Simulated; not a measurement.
Input:

Input for the program:
```yaml
crystal:
  periodic: [false, false, false]
  atoms:
    - {symbol: B, position_ang: [-0.00000000, -0.00000000, -0.81583074]}
    - {symbol: N, position_ang: [0.00000000, 0.00000000, 0.38359459]}
    - {symbol: H, position_ang: [0.00000000, 0.00000000, 1.39399155]}
basis:
  gaussian:
    orbitals: def2-TZVP
hamiltonian:
  xc: b3lyp
  dispersion: d3bj
total_charge: 1
phonons: {temperatures: {t_min: 298.15, t_max: 298.15, t_step: 100}}
```

**Question.** What final total energy does it print?

**Answer.** -79.71652 Eh (B3LYP-D3(BJ)/def2-TZVP). The basis has 68 functions.
